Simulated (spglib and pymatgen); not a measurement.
**MnZn₃ in P6₃/mmc**

Space group P6₃/mmc (No. 194); a = b = 5.4726 Å, c = 4.3506 Å, α = β = 90.00°, γ = 120.00°

| atom | site | symmetry | x | y | z |
|---|---|---|---|---|---|
| Mn | 2d | -6m2 | 0.6667 | 0.3333 | 0.2500 |
| Zn | 6h | mm2 | 0.1684 | 0.3368 | 0.2500 |

All Mn atoms are moved by 0.15 Å along [110], the rest is kept.

Give the symmetry of the changed crystal and its independent sites.

Orthorhombic, point group mm2 (order 4, from 24), Pearson symbol oS16. (No energy is implied.) Sites in one of the equivalent settings:

Space group Ama2 (No. 40); a = 4.351 Å, b = 9.479 Å, c = 5.473 Å, α = 90.00°, β = 90.00°, γ = 90.00°

```csv
atom,site,symmetry,x,y,z
Mn,4b,m..,0.2500,0.1667,0.5274
Zn,4b,m..,0.7500,0.0842,0.2526
Zn,4b,m..,0.2500,0.4158,0.2474
Zn,4b,m..,0.2500,0.1684,0.0000
```

Coordinates from mp-975079 of the Materials Project (computed, not measured). By spglib and pymatgen, symprec 0.01 Å.
